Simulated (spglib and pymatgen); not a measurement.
Space group I4/mmm (No. 139); a = 3.3745 Å, b = 3.3745 Å, c = 20.7591 Å, α = 90.00°, β = 90.00°, γ = 90.00°

```json
[
 {"atom": "Er", "site": "4e", "symmetry": "4mm", "x": "0.0000", "y": "0.0000", "z": "0.4213"},
 {"atom": "Mg", "site": "4e", "symmetry": "4mm", "x": "0.0000", "y": "0.0000", "z": "0.2014"},
 {"atom": "Ru", "site": "2a", "symmetry": "4/mmm", "x": "0.0000", "y": "0.0000", "z": "0.0000"}
]
```

Q: List all atoms of the conventional cell.

A: 10 atoms, in fractional coordinates:

```json
[
 {"atom": "Er", "x": "0.0000", "y": "0.0000", "z": "0.4213"},
 {"atom": "Er", "x": "0.0000", "y": "0.0000", "z": "0.5787"},
 {"atom": "Er", "x": "0.5000", "y": "0.5000", "z": "0.0787"},
 {"atom": "Er", "x": "0.5000", "y": "0.5000", "z": "0.9213"},
 {"atom": "Mg", "x": "0.0000", "y": "0.0000", "z": "0.2014"},
 {"atom": "Mg", "x": "0.0000", "y": "0.0000", "z": "0.7986"},
 {"atom": "Mg", "x": "0.5000", "y": "0.5000", "z": "0.2986"},
 {"atom": "Mg", "x": "0.5000", "y": "0.5000", "z": "0.7014"},
 {"atom": "Ru", "x": "0.0000", "y": "0.0000", "z": "0.0000"},
 {"atom": "Ru", "x": "0.5000", "y": "0.5000", "z": "0.5000"}
]
```

The structure is the DFT-relaxed one (GGA, GGA+U or r2SCAN) of Materials Project entry mp-1070135. Worked out with spglib and pymatgen to 0.01 Å.
